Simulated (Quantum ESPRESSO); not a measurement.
Rb$_{2}$YTlF$_{6}$, space group Fm-3m (No. 225):

```
CELL_PARAMETERS angstrom
      0.00000     4.85990     4.85990
      4.85990     0.00000     4.85990
      4.85990     4.85990     0.00000
ATOMIC_POSITIONS crystal
  Rb 0.75000 0.75000 0.75000
  Rb 0.25000 0.25000 0.25000
  Y  0.00000 0.00000 0.00000
  Tl 0.50000 0.50000 0.50000
  F  0.77499 0.22501 0.22501
  F  0.22501 0.77499 0.77499
  F  0.22501 0.77499 0.22501
  F  0.77499 0.22501 0.77499
  F  0.22501 0.22501 0.77499
  F  0.77499 0.77499 0.22501
```
The cell comes from the Materials Project (a computed structure). It is Rb2YTlF6 in Fm-3m; whether this form has been observed was not checked. Stability against distortions was not tested. Forces on the atoms reach 0.15 eV/Å at this level. The run has no spin polarisation.

| site | Wyckoff letter | site symmetry |
|---|---|---|
| Rb | c | -43m |
| Y | a | m-3m |
| Tl | b | m-3m |
| F | e | 4mm |

Cores are frozen. Against all-electron runs on small test molecules, this scheme's |Vzz| missed by −6 to +4 % (−29 % in KF) on F.

Question: Where does symmetry force the field gradient to vanish or to be axial, and what does a PBE PAW density (pw.x of a modified build of Quantum ESPRESSO, JTH datasets) with the all-electron reconstruction of Petrilli and co-workers give?

Answer: 
```
site                                by symmetry  Vzz (a.u.)   η_Q
----  -----------------------------------------  ----------  ----
Rb                        vanishes (cubic site)           0     –
Y                         vanishes (cubic site)           0     –
Tl                        vanishes (cubic site)           0     –
F     axial, η = 0 (an axis of order 3 or more)       0.114  0.00
```
